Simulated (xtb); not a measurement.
Harmonic IR lines of one isomer of C2H2, unscaled. All values below come from GFN2-xTB run with xtb.

```csv
wavenumber (cm⁻¹),relative intensity
672,46
982,24
2787,100
```

Which structure gives these lines?
A. `[C]=C` (lower singlet)
B. `C#C` (lower singlet)
C. `[C]=C` (excited triplet)

C, `[C]=C` (excited triplet)
